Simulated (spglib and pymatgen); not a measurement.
A powder of Cs$_{2}$TlAsI$_{6}$ is cubic.

Simulated powder pattern, Ag Kα, λ = 0.560885 Å (kinematic, ideal powder, no thermal factors, no anomalous dispersion; the 18 strongest lines at most, above 1 %, up to 2θ = 30°):

| 2θ (°) | I/Imax (%) |
|---|---|
| 5.18 | 23 |
| 7.32 | 25 |
| 8.59 | 8.5 |
| 8.97 | 61 |
| 10.37 | 100 |
| 11.30 | 13 |
| 11.59 | 12 |
| 12.70 | 11 |
| 14.68 | 78 |
| 16.42 | 9.1 |
| 17.23 | 28 |
| 18.00 | 29 |
| 19.46 | 9.9 |
| 19.98 | 11 |
| 20.82 | 14 |
| 22.71 | 11 |
| 23.31 | 38 |
| 25.57 | 27 |

Question: Assign Miller indices and find the cell.

Answer: With 1/d² = (h² + k² + l²)/a², the values of sin²θ stand in the ratios 4 : 8 : 11 : 12 : 16 : 19 : 20 : 24 : 32 : 40 : 44 : 48 : 56 : 59 : 64 : 76 : 80 : 96. Centring F, a = 12.418 Å, b = 12.418 Å, c = 12.418 Å, α = 90.00°, β = 90.00°, γ = 90.00°. Lines: 5.18° (200), 7.32° (220), 8.59° (311), 8.97° (222), 10.37° (400), 11.30° (331), 11.59° (420), 12.70° (422), 14.68° (440), 16.42° (620), 17.23° (622), 18.00° (444), 19.46° (642), 19.98° (731)+(553), 20.82° (800), 22.71° (662), 23.31° (840), 25.57° (844). The structure behind the pattern has space group Fm-3m (No. 225); the lines alone need not fix it.

Structure: Materials Project mp-1112544, relaxed with DFT. (spglib and pymatgen; tolerance 0.01 Å.)
